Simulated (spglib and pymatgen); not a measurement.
Space group Cmcm (No. 63); a = 3.783 Å, b = 10.401 Å, c = 13.953 Å, α = β = γ = 90.00°

```tsv
atom	site	symmetry	x	y	z
Hf	4c	m2m	0.0000	0.6152	0.2500
Hf	8f	m..	0.0000	0.0713	0.6081
Sb	4c	m2m	0.0000	0.3274	0.2500
Sb	8f	m..	0.0000	0.6417	0.0492
```

All Sb atoms are moved by 0.15 Å along [100], the rest is kept.

Which space group has the crystal after this change?

Orthorhombic, point group mm2 (order 4, from 8), Pearson symbol oS24. Sites in one of the equivalent settings:

Space group Ama2 (No. 40); a = 13.953 Å, b = 10.401 Å, c = 3.783 Å, α = β = γ = 90.00°

```tsv
atom	site	symmetry	x	y	z
Hf	4b	m..	0.2500	0.3848	0.0000
Hf	8c	1	0.1081	0.0713	0.0000
Sb	4b	m..	0.2500	0.1726	0.5396
Sb	8c	1	0.0492	0.3583	0.0396
```

The structure is the DFT-relaxed one (GGA, GGA+U or r2SCAN) of Materials Project entry mp-13450. Analysis: spglib and pymatgen, 0.01 Å.
